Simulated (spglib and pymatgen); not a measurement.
This cell was written in a non-standard basis with a shifted origin.

```
CELL_PARAMETERS angstrom
    -14.78213     1.19566    -3.49908
      9.84949    -4.07657     4.32689
    -13.88149     1.28567     2.18079
ATOMIC_POSITIONS crystal
  O  0.48155 0.18012 0.75852
  O  0.50045 0.46666 0.24335
  O  0.95631 0.68012 0.28376
  O  0.58205 0.04826 0.75555
  O  0.61099 0.83480 0.23034
  O  0.59209 0.54826 0.74551
  O  0.13623 0.33480 0.70510
  O  0.06995 0.80390 0.73876
  O  0.61547 0.30390 0.19324
  O  0.02259 0.21102 0.25010
  O  0.47707 0.71102 0.79562
  O  0.51049 0.96666 0.23331
  Sb 0.04627 0.50746 0.99443
  Sb 0.04627 0.00746 0.99443
  Sc 0.04627 0.50746 0.49443
  Sc 0.04627 0.00746 0.49443
  Sr 0.03084 0.50267 0.25611
  Sr 0.05212 0.00267 0.23483
  Sr 0.04042 0.01225 0.75403
  Sr 0.06170 0.51225 0.73275
```

Task: Find the space group, the conventional cell and the occupied Wyckoff positions.

Result: Monoclinic, point group 2/m, Pearson symbol mP20; the primitive cell holds 20 atoms. Sites, in one of the equivalent choices of origin:

Space group P2₁/c (No. 14); a = 5.7720 Å, b = 5.7515 Å, c = 9.9636 Å, α = γ = 90.00°, β = 125.33°

```
atom  site  symmetry       x       y       z
----  ----  --------  ------  ------  ------
Sr      4e         1  0.2463  0.9894  0.2490
Sc      2b        -1  0.5000  0.5000  0.5000
Sb      2c        -1  0.0000  0.0000  0.5000
O       4e         1  0.2320  0.2272  0.4716
O       4e         1  0.8006  0.2374  0.0267
O       4e         1  0.7031  0.0050  0.2561
```

Structure: Materials Project mp-1106218, relaxed with DFT. Worked out with spglib and pymatgen to 0.01 Å.
